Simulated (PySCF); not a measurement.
Gas-phase reaction: Si2H6 + 5 SiI4 = 6 SiHI3 + SiI2

Energies from PySCF, thermal terms from the rigid-rotor harmonic-oscillator model, ideal gas at 1 bar. † marks an energy on the PBE0/def2-TZVP geometry and frequencies; other levels use their own. MP2 freezes the core. All species are closed-shell singlets. B3LYP is the form with VWN-RPA correlation. I: scalar-relativistic def2 core potential, no spin-orbit coupling. MP2 isn't extrapolated to the basis-set limit.

```tsv
level	ΔH°(298 K), kJ
B3LYP/def2-TZVP†	51
HF/def2-TZVP†	?
MP2/def2-TZVPP†	154
PBE/def2-SVP	?
PBE/def2-TZVP†	?
PBE0/def2-TZVP	?
LDA/def2-TZVP†	133
ωB97X-V/def2-TZVP†	124
```

Problem. Fill in the missing entries.

Solution. 
- HF/def2-TZVP†, ΔH°(298 K), kJ: 28
- PBE/def2-SVP, ΔH°(298 K), kJ: 91
- PBE/def2-TZVP†, ΔH°(298 K), kJ: 89
- PBE0/def2-TZVP, ΔH°(298 K), kJ: 97
